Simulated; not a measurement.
# Mg on Al(110): change of the work function, part 3 of 5

Wanted: Δφ(θ) for Mg/Al(110), starting from the longbridge site.

Plane-wave DFT, PBE, built-in PAW.

So far, work function, upper face (eV): step 2 (the clean slab) 3.99; step 3 (46 atoms, coverage 0.111 ML, cell 3x3) 3.72.

## (4) The covered slab, k-mesh 4×5×1, coverage 0.25 ML

System of this step: Mg/Al(110). The cell holds 21 atoms: 20 Al and 1 Mg. Its edges and angles: a = 8.100 Å, b = 5.728 Å, c = 25.497 Å, α = 90.0°, β = 90.0°, γ = 90.0°. Vacuum lies along c.

Another coverage, to see how the dipoles act on each other as their distance changes.

Contents of input.yaml:

```yaml
crystal:
  lattice:
    - [8.1, 0.0, 0.0]
    - [0.0, 5.7275649276, 0.0]
    - [0.0, 0.0, 25.4966708855]
  atoms:
    - { symbol: Al, position: [0.0, 0.0, 0.3529872602] }
    - { symbol: Al, position: [0.25, 0.25, 0.4091471894] }
    - { symbol: Al, position: [0.0, 0.0, 0.4641591808] }
    - { symbol: Al, position: [0.25, 0.25, 0.5220501015] }
    - { symbol: Al, position: [0.0, 0.0, 0.5739801012] }
    - { symbol: Al, position: [0.0, 0.5, 0.3529872602] }
    - { symbol: Al, position: [0.25, 0.75, 0.4091471894] }
    - { symbol: Al, position: [0.0, 0.5, 0.4641591808] }
    - { symbol: Al, position: [0.25, 0.75, 0.5220501015] }
    - { symbol: Al, position: [0.0, 0.5, 0.5739801012] }
    - { symbol: Al, position: [0.5, 0.0, 0.3529872602] }
    - { symbol: Al, position: [0.75, 0.25, 0.4091471894] }
    - { symbol: Al, position: [0.5, 0.0, 0.4641591808] }
    - { symbol: Al, position: [0.75, 0.25, 0.5220501015] }
    - { symbol: Al, position: [0.5, 0.0, 0.5739801012] }
    - { symbol: Al, position: [0.5, 0.5, 0.3529872602] }
    - { symbol: Al, position: [0.75, 0.75, 0.4091471894] }
    - { symbol: Al, position: [0.5, 0.5, 0.4641591808] }
    - { symbol: Al, position: [0.75, 0.75, 0.5220501015] }
    - { symbol: Al, position: [0.5, 0.5, 0.5739801012] }
    - { symbol: Mg, position: [0.25, 0.0, 0.6470127398] }
kpoints:
  mp_grid: { grid: [4, 5, 1] }
hamiltonian:
  xc: pbe
scf:
  occupations: { method: fermi_dirac, width: 0.1 }
  convergence: { dr2_threshold: 1.0e-08 }
efield:
  axis: 3
  dipole_correction: true
  ramp_position: 0.97
  ramp_width: 0.06
relax:
  f_tol: 0.02
  max_steps: 60
  constraints: [{ sites: [0, 1, 5, 6, 10, 11, 15, 16] }]
output:
  bader: true
  dos: { projected: true, e_range: [-8, 4] }
  write_potential: true
  write_density: true
  volumetric_format: npy
  elf: true
```

The run is started by

```bash
$ dft run input.yaml --threads 4 --pin off --max-ram 6144MiB --backend cpu --events-out ev --progress --plain --runs-dir out
```

Numbers of over 12 decimals in the logs are rounded to 6 here.

Output:

```text
[...]
Crystal: 21 atoms, lattice volume = 1182.874 Å³
Basis set: ecut = 420 eV, 23209 PW (Γ), exchange–correlation on 120×80×360 points (8 copies of the dense FFT grid, shifted against one another)
Bands: 56, of which v1, the nominal top of the filled ones, is band 35 counted from 1 (34 counted from 0)
Symmetry: 4 space group operations
[...]
k-points: 9 of 20
[...]
SCF iter   1: F=—  HF=-12667.901078 eV  |F-HF|=—  |Δ(HF+E_count)|=         —  Δρ=1.19e-3  dr2=2.04e-1  ethr=1.77e-3  p=0.204 e·Å  D=3.12e-2 V/Å  ΔV_dip=-0.79 eV  dr2_dipole=8.12e-2  V_vac-E_F(+/−)=3.17/3.96 eV  ⟨swp⟩=15.6  Hψ=3566  notcnv=0  defer=1
[...]
SCF iter   8: F=-12667.894195 eV  HF=-12667.894195 eV  |F-HF|=5.61e-9  |Δ(HF+E_count)|=   2.68e-8  Δρ=1.76e-7  dr2=7.12e-10  ethr=1.43e-11  p=0.148 e·Å  D=2.26e-2 V/Å  ΔV_dip=-0.58 eV  dr2_dipole=9.74e-13  V_vac-E_F(+/−)=3.39/3.96 eV  ⟨swp⟩=9.9  Hψ=3058  notcnv=0
SCF 1 converged in 8 iterations: F = -12667.894195 eV  dr2 = 7.12e-10
[...]
relax step   1: F+E_penalty+E_count = -12667.89419456 eV  Δ(F+E_penalty+E_count) = +0.000e0 eV  max|allowed force component| = 3.350e-1 eV/Å  Δτ_max = 0.0000 Å  (8 SCF iters, accepted)
[...]
SCF iter   7: F=-12667.943454 eV  HF=-12667.943454 eV  |F-HF|=1.92e-8  |Δ(HF+E_count)|=   1.54e-7  Δρ=4.63e-7  dr2=7.32e-9  ethr=1.43e-11  p=0.134 e·Å  D=2.06e-2 V/Å  ΔV_dip=-0.52 eV  dr2_dipole=1.34e-10  V_vac-E_F(+/−)=3.45/3.97 eV  ⟨swp⟩=16.9  Hψ=3874  notcnv=0
SCF 2 converged in 7 iterations: F = -12667.943454 eV  dr2 = 7.32e-9
relax step   2: F+E_penalty+E_count = -12667.94345372 eV  Δ(F+E_penalty+E_count) = -4.926e-2 eV  max|allowed force component| = 1.174e-1 eV/Å  Δτ_max = 0.0968 Å  (7 SCF iters, accepted)
SCF iter   1: F=—  HF=-12667.956473 eV  |F-HF|=—  |Δ(HF+E_count)|=         —  Δρ=5.07e-4  dr2=7.29e-3  ethr=3.83e-4  p=0.134 e·Å  D=2.06e-2 V/Å  ΔV_dip=-0.52 eV  dr2_dipole=1.24e-3  V_vac-E_F(+/−)=3.45/3.98 eV  ⟨swp⟩=3.4  Hψ=1318  notcnv=0  defer=6
[...]
SCF iter   7: F=-12667.956462 eV  HF=-12667.956462 eV  |F-HF|=7.41e-9  |Δ(HF+E_count)|=   1.20e-7  Δρ=5.09e-7  dr2=9.09e-9  ethr=1.43e-11  p=0.128 e·Å  D=1.97e-2 V/Å  ΔV_dip=-0.50 eV  dr2_dipole=1.54e-11  V_vac-E_F(+/−)=3.48/3.98 eV  ⟨swp⟩=15.0  Hψ=3584  notcnv=0
SCF 3 converged in 7 iterations: F = -12667.956462 eV  dr2 = 9.09e-9
relax step   3: F+E_penalty+E_count = -12667.95646186 eV  Δ(F+E_penalty+E_count) = -1.301e-2 eV  max|allowed force component| = 5.275e-2 eV/Å  Δτ_max = 0.0823 Å  (7 SCF iters, accepted)
[...]
relax step   4: F+E_penalty+E_count = -12667.95799887 eV  Δ(F+E_penalty+E_count) = -1.537e-3 eV  max|allowed force component| = 2.975e-2 eV/Å  Δτ_max = 0.0425 Å  (7 SCF iters, accepted)
SCF iter   1: F=—  HF=-12667.958787 eV  |F-HF|=—  |Δ(HF+E_count)|=         —  Δρ=1.63e-4  dr2=1.10e-3  ethr=7.32e-6  p=0.127 e·Å  D=1.94e-2 V/Å  ΔV_dip=-0.50 eV  dr2_dipole=1.71e-5  V_vac-E_F(+/−)=3.49/3.99 eV  ⟨swp⟩=2.9  Hψ=1177  notcnv=0  defer=8
[...]
SCF iter   6: F=-12667.958683 eV  HF=-12667.958683 eV  |F-HF|=1.54e-8  |Δ(HF+E_count)|=   1.03e-7  Δρ=3.88e-7  dr2=4.90e-9  ethr=1.43e-11  p=0.126 e·Å  D=1.92e-2 V/Å  ΔV_dip=-0.49 eV  dr2_dipole=3.64e-10  V_vac-E_F(+/−)=3.50/3.99 eV  ⟨swp⟩=14.3  Hψ=3584  notcnv=0
SCF 5 converged in 6 iterations: F = -12667.958683 eV  dr2 = 4.90e-9
relax step   5: F+E_penalty+E_count = -12667.95868253 eV  Δ(F+E_penalty+E_count) = -6.837e-4 eV  max|allowed force component| = 1.413e-2 eV/Å  Δτ_max = 0.0197 Å  (6 SCF iters, accepted)
[...]
WARN: The input density's exchange-correlation potential varies sharply where the density is thin. Do not read a vacuum level from v_tot or v_xc, or from such a field of the output density. On a cell that repeats whose density bears no net charge and no dipole along the vacuum's axis use v_es (v_loc + v_h of the components); under efield.dipole_correction with no amplitude use v_es + v_field, which holds any external [...]
SCF converged after 6 iterations
Free energy (F): -12667.958683 eV
[...]
Internal energy: -12667.624780 eV  (E = F + TS)
E sigma→0 (E₀):  -12667.791731 eV
Entropy (-TS):   -0.333902 eV (-15.900 meV/atom)
Fermi energy:    -0.225257 eV
Dipole field:    D = 0.019201 V/Å  (p = 0.125515 e·Å, saw-weighted, corrected)
Work function:   Φ+ = 3.4964 eV   Φ− = 3.9859 eV
[...]
--- Forces (eV/Å), atoms counted from 1 ---
  atom   1  Al     0.03337683    -0.00000000     0.18307593
  atom   2  Al     0.00000000    -0.02314105    -0.17401606
  atom   3  Al     0.00078962    -0.00000000    -0.00338888
  atom   4  Al     0.00000000     0.00666122    -0.00935454
  atom   5  Al    -0.00517329    -0.00000000     0.00192537
  atom   6  Al     0.03365653    -0.00000000     0.20605508
  atom   7  Al    -0.00000000     0.02314105    -0.17401606
  atom   8  Al     0.00149431     0.00000000     0.00143066
  atom   9  Al    -0.00000000    -0.00666122    -0.00935454
  atom  10  Al    -0.00039996     0.00000000    -0.00054963
  atom  11  Al    -0.03337683     0.00000000     0.18307593
  atom  12  Al    -0.00000000     0.03838403    -0.20876675
  atom  13  Al    -0.00078962     0.00000000    -0.00338888
  atom  14  Al     0.00000000     0.00188734    -0.00347537
  atom  15  Al     0.00517329     0.00000000     0.00192537
  atom  16  Al    -0.03365653     0.00000000     0.20605508
  atom  17  Al     0.00000000    -0.03838403    -0.20876675
  atom  18  Al    -0.00149431    -0.00000000     0.00143066
  atom  19  Al    -0.00000000    -0.00188734    -0.00347537
  atom  20  Al     0.00039996    -0.00000000    -0.00054963
  atom  21  Mg    -0.00000000     0.00000000     0.01412675
  max |Σ_I F_I| component: 1.66e-6 eV/Å
--- Band table (eV; the first three rows and the last of 9) ---
  k-point 0: bands = [... 31 lower, -1.2833, -1.1227, -1.0349, -0.6711, -0.1860, 0.0065, 0.2580, 0.3002, ... 17 higher]
  k-point 1: bands = [... 31 lower, -1.0956, -0.9565, -0.9456, -0.4992, -0.3489, -0.3032, -0.0613, 0.1686, ... 17 higher]
  k-point 2: bands = [... 31 lower, -0.5214, -0.4527, -0.2613, -0.1178, -0.0215, 0.1539, 0.3423, 0.3534, ... 17 higher]
  k-point 8: bands = [... 31 lower, -1.1736, -0.5244, -0.4058, -0.2677, -0.0284, 0.0415, 0.2829, 0.5605, ... 17 higher]
--- Relaxed structure (5 steps of the walk, 5 accepted, 0 SCFs on fresh bases) ---
  F+E_penalty+E_count = -12667.95868253 eV   max|allowed force component| = 1.413e-2 eV/Å
  atoms:
    - { symbol: Al, position: [0.0, 0.0, 0.352987] }
    - { symbol: Al, position: [0.25, 0.250000, 0.4091471894] }
    - { symbol: Al, position: [-6.079678569043603e-5, 0, 0.464791] }
    - { symbol: Al, position: [0.25, 0.245849, 0.523566] }
    - { symbol: Al, position: [-0.021904, 1.7195974002318948e-18, 0.575150] }
    - { symbol: Al, position: [0.0, 0.500000, 0.352987] }
    - { symbol: Al, position: [0.25, 0.750000, 0.4091471894] }
    - { symbol: Al, position: [0.00212608, 0.500000, 0.464593] }
    - { symbol: Al, position: [0.25, 0.754151, 0.523566] }
    - { symbol: Al, position: [0.00152045, 0.500000, 0.575981] }
    - { symbol: Al, position: [0.5, 0.0, 0.352987] }
    - { symbol: Al, position: [0.75, 0.250000, 0.4091471894] }
    - { symbol: Al, position: [0.500061, 0, 0.464791] }
    - { symbol: Al, position: [0.75, 0.257009, 0.521465] }
    - { symbol: Al, position: [0.521904, -1.7195974002318954e-18, 0.575150] }
    - { symbol: Al, position: [0.5, 0.500000, 0.352987] }
    - { symbol: Al, position: [0.75, 0.750000, 0.4091471894] }
    - { symbol: Al, position: [0.497874, 0.500000, 0.464593] }
    - { symbol: Al, position: [0.75, 0.742991, 0.521465] }
    - { symbol: Al, position: [0.498480, 0.500000, 0.575981] }
    - { symbol: Mg, position: [0.25, 0, 0.638257] }
--- Bader charges: 21 sites ---
  site symbol  charge [e]  shift [e]
     0     Al      0.0434     0.0000
     1     Al     -0.0148     0.0000
     2     Al     -0.0557     0.0001
     3     Al     -0.0353     0.0000
     4     Al     -0.3650     0.0009
     5     Al      0.0452     0.0000
     6     Al     -0.0148     0.0000
     7     Al     -0.0721     0.0001
     8     Al     -0.0353     0.0000
     9     Al     -0.0242     0.0000
    10     Al      0.0434     0.0000
    11     Al     -0.0080     0.0000
    12     Al     -0.0557     0.0001
    13     Al      0.0456     0.0008
    14     Al     -0.3650     0.0009
    15     Al      0.0453     0.0000
    16     Al     -0.0080     0.0000
    17     Al     -0.0721     0.0001
    18     Al      0.0456     0.0008
    19     Al     -0.0242     0.0000
    20     Mg      0.8818     0.0002
  estimated error of the sums over rays = 5.9e-4 e
```

Elapsed: 99 s, on 4 threads of Arm Neoverse V2, shared host; peak memory 1.9 GiB.

The steps of the relaxation:

```tsv
step	energy less that of the first step (eV)	largest force component (eV/Å)
1	0.0000	0.3350
2	-0.0493	0.1174
3	-0.0623	0.0527
4	-0.0638	0.0298
5	-0.0645	0.0141
```

Forces are held to the 4 operations that the run works with; a distortion that breaks them can't arise in this run.

The atoms that moved most (Å):

```tsv
atom	dx	dy	dz	length
Mg21	0.000	0.000	-0.223	0.223
Al15	0.177	0.000	0.030	0.180
Al5	-0.177	0.000	0.030	0.180
Al20	-0.012	0.000	0.051	0.052
Al10	0.012	0.000	0.051	0.052
Al9	0.000	0.024	0.039	0.045
Al4	0.000	-0.024	0.039	0.045
Al14	0.000	0.040	-0.015	0.043
```

The relaxed structure:

```xyz
21
Lattice="8.1000 0.0000 0.0000 0.0000 5.7276 0.0000 0.0000 0.0000 25.4967" Properties=species:S:1:pos:R:3
Al    0.0000    0.0000    9.0000
Al    2.0250    1.4319   10.4319
Al   -0.0005    0.0000   11.8506
Al    2.0250    1.4081   13.3492
Al   -0.1774    0.0000   14.6644
Al    0.0000    2.8638    9.0000
Al    2.0250    4.2957   10.4319
Al    0.0172    2.8638   11.8456
Al    2.0250    4.3194   13.3492
Al    0.0123    2.8638   14.6856
Al    4.0500    0.0000    9.0000
Al    6.0750    1.4319   10.4319
Al    4.0505    0.0000   11.8506
Al    6.0750    1.4720   13.2956
Al    4.2274    0.0000   14.6644
Al    4.0500    2.8638    9.0000
Al    6.0750    4.2957   10.4319
Al    4.0328    2.8638   11.8456
Al    6.0750    4.2555   13.2956
Al    4.0377    2.8638   14.6856
Mg    2.0250    0.0000   16.2734
```

This step gave:

```
energy at zero smearing        : -12667.7917 eV
work function, upper face      : 3.496 eV
work function, lower face      : 3.986 eV
dipole along the normal        : 0.1255 e·Å
step between the vacuum levels : -0.4896 eV
```

The density of states has structure finer than the step of the table below, so its rows give means over 0.25 eV, whole bins alone (the curve runs from -8 to 1.98 eV). Peaks (eV: height): -4.780: 19.6, -1.440: 17.7, -0.180: 17.0, 0.240: 16.2, 0.600: 15.6, 1.140: 15.9, 1.230: 15.2.

The density of states by energy, zero at the Fermi level; means over each step:

```tsv
energy (eV)	density of states (states/eV a cell)
-7.75	5.61
-7.50	3.47
-7.25	4.10
-7.00	3.75
-6.75	3.98
-6.50	5.23
-6.25	6.23
-6.00	5.56
-5.75	4.90
-5.50	8.27
-5.25	6.82
-5.00	4.95
-4.75	6.61
-4.50	5.98
-4.25	6.56
-4.00	6.83
-3.75	9.24
-3.50	6.45
-3.25	8.94
-3.00	4.74
-2.75	7.22
-2.50	11.4
-2.25	12.1
-2.00	8.12
-1.75	4.99
-1.50	9.62
-1.25	9.63
-1.00	10.2
-0.75	9.57
-0.50	6.01
-0.25	8.32
0.00	9.29
0.25	11.0
0.50	13.9
0.75	13.3
1.00	10.6
1.25	11.3
1.50	9.18
1.75	10.7
```

Projected DOS per atom over height of the atomic layer and energy from the Fermi level. Layers: Al4 Al4 Al4 Al4 Al4 Mg from below.

Ten even steps from '_' (0.010 states/eV) to '@' (0.711 states/eV), each cell a mean:
```
%%==++==##..
%%++**++##++
%%******%%**
@@##**##@@..
%%======%%++
++--::--++++
##******##++
##==++++**++
==--==--++__
@@##****@@..
++======++..
++======**..
++++++++++::
--========__
====----==__
----==----__
==++==**==__
--==--==--__
::==--==--__
::::::::::__
..::::::..__
::--==--::__
```
Columns: height of the atomic layer (Å) from 9 to 16.3 (not evenly spaced); rows upwards: energy from the Fermi level (eV) from -7.96 to 1.95.

ELF in the ca plane at fractional y = 0.000, with atoms of Al and Mg within 0.2 Å of it. It is the smooth field of the valence electrons, not physical close to the nuclei.

Values, 12 rows by 16 columns, each cell a mean:
```
0.80 0.33 0.46 0.60 0.17 0.54 0.49 0.20 0.69 0.46 0.13 0.04 0.01 0.00 0.00 0.00
0.51 0.61 0.62 0.57 0.48 0.54 0.62 0.57 0.54 0.19 0.03 0.00 0.00 0.00 0.00 0.00
0.11 0.29 0.53 0.49 0.30 0.40 0.51 0.43 0.21 0.04 0.00 0.00 0.00 0.00 0.00 0.00
0.18 0.38 0.55 0.51 0.35 0.43 0.54 0.51 0.29 0.07 0.01 0.00 0.00 0.00 0.00 0.00
0.63 0.60 0.62 0.59 0.45 0.57 0.62 0.44 0.61 0.26 0.04 0.01 0.00 0.00 0.00 0.00
0.82 0.32 0.38 0.58 0.12 0.50 0.45 0.20 0.73 0.54 0.21 0.07 0.01 0.00 0.00 0.00
0.81 0.34 0.46 0.60 0.17 0.53 0.53 0.35 0.86 0.74 0.60 0.33 0.08 0.00 0.00 0.00
0.52 0.61 0.62 0.57 0.49 0.55 0.57 0.60 0.40 0.25 0.78 0.68 0.23 0.02 0.00 0.00
0.12 0.29 0.53 0.49 0.31 0.46 0.57 0.35 0.24 0.27 0.63 0.81 0.34 0.03 0.00 0.00
0.20 0.37 0.55 0.51 0.35 0.47 0.57 0.41 0.23 0.24 0.67 0.79 0.32 0.03 0.00 0.00
0.65 0.59 0.62 0.60 0.45 0.58 0.58 0.63 0.59 0.42 0.78 0.59 0.18 0.01 0.00 0.00
0.82 0.33 0.38 0.58 0.13 0.49 0.49 0.23 0.84 0.71 0.48 0.23 0.05 0.00 0.00 0.00
```
Columns run along c (16.0 Å, from fractional 0.29 to 0.92 of the cell), rows up along a (8.1 Å). Atoms in or near the plane, at fractional coordinates: Al at (0.35, 0.00), Al at (0.46, 0.00), Al at (0.58, 0.98), Al at (0.35, 0.50), Al at (0.46, 0.50), Al at (0.58, 0.52), Mg at (0.64, 0.25).

Valence density in the ca plane at fractional y = 0.000, with atoms of Al and Mg within 0.2 Å of it. It is the smooth field of the valence electrons, not physical close to the nuclei.

Ten steps, logarithmic in the rise over the least value, from '0' (0 e/Å³) to '9' (21 e/Å³), each cell a mean:
```
00100011111000111110001100000000000000000000
00111111111111111111001000000000000000000000
00011111111111111111110000000000000000000000
00000111111111111111100000000000000000000000
00000011111100111111000000000000000000000000
00000011111100111111000000000000000000000000
00000111111111111111100000000000000000000000
00001111111111111111110000000000000000000000
00011111111111111111111000000000000000000000
00110011111100111110001100000000000000000000
00100011111000111110001100000000000000000000
00100011111000111111011100000000000000000000
00111111111111111111111110000000000000000000
00011111111111111111111111000000000000000000
00000111111111111111111243100000000000000000
00000011111101111111001698400000000000000000
00000011111100111111001799500000000000000000
00000111111111111111111476300000000000000000
00001111111111111111111121000000000000000000
00011111111111111111111110000000000000000000
00110011111100111111111100000000000000000000
00100011111000111110001100000000000000000000
```
Columns run along c (16.0 Å, from fractional 0.29 to 0.92 of the cell), rows up along a (8.1 Å). Atoms in or near the plane, at fractional coordinates: Al at (0.35, 0.00), Al at (0.46, 0.00), Al at (0.58, 0.98), Al at (0.35, 0.50), Al at (0.46, 0.50), Al at (0.58, 0.52), Mg at (0.64, 0.25).

Electrostatic potential energy in the ca plane at fractional y = 0.000, with atoms of Al and Mg within 0.2 Å of it. With pseudopotentials it is smooth inside the atoms' cores, unlike the true potential.

Ten even steps from '0' (-19 eV) to '9' (4 eV), each cell a mean:
```
86214304761142057503631689999999999999999999
97510036874100378621202789999999999999999999
98764568887545788753236899999999999999999999
99988888888888888887778999999999999999999999
99999988788899888888999999999999999999999999
99999988778999888889999999999999999999999999
99999888888888888888889999999999999999999999
99877778888777888875457899999999999999999999
98631257886312578730004799999999999999999999
97302115773021167512421689999999999999999999
86125404761254047503631689999999999999999999
87214304761142157621212789999999999999999999
97510036874100378752136788899999999999999999
98764568887545788887677655688999999999999999
99988888888888888888876200368999999999999999
99999988788899887788873000057899999999999999
99999988778999887788873000047899999999999999
99998888888888888888875000157899999999999999
99876778888767788888876433578999999999999999
98631257886312578875456777789999999999999999
97302115773021168730014788999999999999999999
86125404761264047512421689999999999999999999
```
Columns run along c (16.0 Å, from fractional 0.29 to 0.92 of the cell; values clipped at the 3rd and 97th percentile), rows up along a (8.1 Å). Atoms in or near the plane, at fractional coordinates: Al at (0.35, 0.00), Al at (0.46, 0.00), Al at (0.58, 0.98), Al at (0.35, 0.50), Al at (0.46, 0.50), Al at (0.58, 0.52), Mg at (0.64, 0.25).

The relaxation took 5 steps and lowered the energy by 0.064 eV; the largest force on the free atoms ends at 0.014 eV/Å.

By hand: a sheet of dipoles makes a step −p/(ε₀A) in the electron's potential. With e/ε₀ = 180.95 V·Å, p = 0.1255 e·Å and A = 46.39 Å², that is −180.95 × (0.1255) / 46.39 = -0.490 eV, and the two vacuum levels of the run differ by -0.490 eV.

The covered face has 3.50 eV, -0.50 eV against the clean one; the bare back face has moved by -0.01 eV, a measure of how thin the slab is.

[end of part 3 of 5]

[Logs are printed without paths, hosts, clocks, repeated set-up lines and the standing remarks that a program may print on its own settings, such as how far it seeks lower states.]

[Hosts, paths, dates, database ids (printed as entryN), source tags and the programs' standing remarks are cut or masked in the printed files.]

[Maps of the electrostatic potential energy from the program leave out the sawtooth potential of an applied field or a dipole correction, so their vacuum need not be flat; planar profiles and work functions include it.]

[The density of states shown here was stored with 400 of the rows of the run's finer table, so its peaks can read low, often by over a quarter, or be missed, and its means over a window can be off by a tenth or more.]
